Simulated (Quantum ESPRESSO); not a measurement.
## Electric field gradients in Cs₂LiYF₆ (changed cell)

```yaml
crystal:
  lattice:
    - [0.00000, 4.52564, 4.39121]
    - [4.52564, 0.00000, 4.39121]
    - [4.52564, 4.52564, 0.00000]
  atoms:
    - { symbol: Cs, position: [0.25000, 0.25000, 0.25000] }
    - { symbol: Cs, position: [0.75000, 0.75000, 0.75000] }
    - { symbol: Li, position: [0.50000, 0.50000, 0.50000] }
    - { symbol: Y, position: [0.00000, 0.00000, 0.00000] }
    - { symbol: F, position: [0.25117, 0.25117, 0.74883] }
    - { symbol: F, position: [0.74883, 0.74883, 0.25117] }
    - { symbol: F, position: [0.75732, 0.24268, 0.24268] }
    - { symbol: F, position: [0.24268, 0.75732, 0.75732] }
    - { symbol: F, position: [0.24268, 0.75732, 0.24268] }
    - { symbol: F, position: [0.75732, 0.24268, 0.75732] }
```
The cell was made here from a computed Materials Project entry: strained by -2 % along the cube axis and by +1 % across it, atoms relaxed (PBE without dispersion, pw.x of a modified build of Quantum ESPRESSO, symmetry kept). The parent is Cs2LiYF6 in Fm-3m; whether this form has been observed was not checked. Stability against distortions was not tested. The run has no spin polarisation.

Computed: field gradients by the PAW reconstruction of the field gradient on a scalar-relativistic PBE ground state (Quantum ESPRESSO, JTH datasets), 22.5 Ha, k-mesh 5×5×5 through Γ.

| site | site symmetry | Vzz (a.u.) | η_Q | ∣C_Q∣ (MHz) |
|---|---|---|---|---|
| Cs (atoms 1, 2) | -4m2 | under 0.02 | – | under 0.016 (¹³³Cs) |
| Li (atom 3) | 4/mmm | under 0.02 | – | under 0.19 (⁷Li) |
| Y (atom 4) | 4/mmm | 0.068 | 0.00 | – |
| F1 (atoms 5, 6) | 4mm | 0.269 | 0.00 | – |
| F2 (atoms 7, 8, 9, 10) | m2m | 0.232 | 0.09 | – |

Quadrupole moments taken as inputs (sizes, barn, from the tables of PySCF and pymatgen): ¹³³Cs 0.00343, ⁷Li 0.0401.

Principal values are ordered |Vxx| ≤ |Vyy| ≤ |Vzz|, η = (Vxx − Vyy)/Vzz, and C_Q = eQVzz/h is given by its size. Cores are frozen. Against all-electron runs on small test molecules, this scheme's |Vzz| missed by −6 to +4 % (−29 % in KF) on F. Y had no test against all-electron runs.
